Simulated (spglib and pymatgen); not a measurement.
Space group Fd-3m, origin choice 1 (No. 227); a = 7.146 Å, b = 7.146 Å, c = 7.146 Å, α = 90.00°, β = 90.00°, γ = 90.00°

```tsv
atom	site	symmetry	x	y	z
Gd	8a	-43m	0.0000	0.0000	0.0000
Ni	16d	.-3m	0.6250	0.6250	0.6250
```

**Question.** Expand the sites to the full conventional cell.

**Answer.** 24 atoms, in fractional coordinates:

| atom | x | y | z |
|---|---|---|---|
| Gd | 0.0000 | 0.0000 | 0.0000 |
| Gd | 0.0000 | 0.5000 | 0.5000 |
| Gd | 0.2500 | 0.2500 | 0.2500 |
| Gd | 0.2500 | 0.7500 | 0.7500 |
| Gd | 0.5000 | 0.0000 | 0.5000 |
| Gd | 0.5000 | 0.5000 | 0.0000 |
| Gd | 0.7500 | 0.2500 | 0.7500 |
| Gd | 0.7500 | 0.7500 | 0.2500 |
| Ni | 0.1250 | 0.1250 | 0.6250 |
| Ni | 0.1250 | 0.3750 | 0.8750 |
| Ni | 0.1250 | 0.6250 | 0.1250 |
| Ni | 0.1250 | 0.8750 | 0.3750 |
| Ni | 0.3750 | 0.1250 | 0.8750 |
| Ni | 0.3750 | 0.3750 | 0.6250 |
| Ni | 0.3750 | 0.6250 | 0.3750 |
| Ni | 0.3750 | 0.8750 | 0.1250 |
| Ni | 0.6250 | 0.1250 | 0.1250 |
| Ni | 0.6250 | 0.3750 | 0.3750 |
| Ni | 0.6250 | 0.6250 | 0.6250 |
| Ni | 0.6250 | 0.8750 | 0.8750 |
| Ni | 0.8750 | 0.1250 | 0.3750 |
| Ni | 0.8750 | 0.3750 | 0.1250 |
| Ni | 0.8750 | 0.6250 | 0.8750 |
| Ni | 0.8750 | 0.8750 | 0.6250 |

Coordinates from mp-543019 of the Materials Project (computed, not measured). Analysis: spglib and pymatgen, 0.01 Å.
